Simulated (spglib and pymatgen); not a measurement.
**DyFeSi in P4/nmm**

Space group P4/nmm, origin choice 1 (No. 129); a = 4.0392 Å, b = 4.0392 Å, c = 6.3844 Å, α = 90.00°, β = 90.00°, γ = 90.00°

```csv
atom,site,symmetry,x,y,z
Dy,2c,4mm,0.0000,0.5000,0.3121
Fe,2a,-4m2,0.0000,0.0000,0.0000
Si,2c,4mm,0.5000,0.0000,0.1788
```

In the conventional cell, repeated periodically, the Dy atom at (0.0000, 0.5000, 0.3121) of the first cell is removed; no atom relaxes.

**Question.** Which space group has the crystal after this change?

**Answer.** Tetragonal, point group 4mm (order 8, from 16), Pearson symbol tP5. (No energy is implied.) Sites in one of the equivalent settings:

Space group P4mm (No. 99); a = 4.039 Å, b = 4.039 Å, c = 6.384 Å, α = 90.00°, β = 90.00°, γ = 90.00°

```
atom  site  symmetry       x       y       z
----  ----  --------  ------  ------  ------
Dy      1b       4mm  0.5000  0.5000  0.6879
Fe      2c      2mm.  0.0000  0.5000  0.0000
Si      1a       4mm  0.0000  0.0000  0.8212
Si      1b       4mm  0.5000  0.5000  0.1788
```

Structure: Materials Project mp-22698, relaxed with DFT. Worked out with spglib and pymatgen to 0.01 Å.
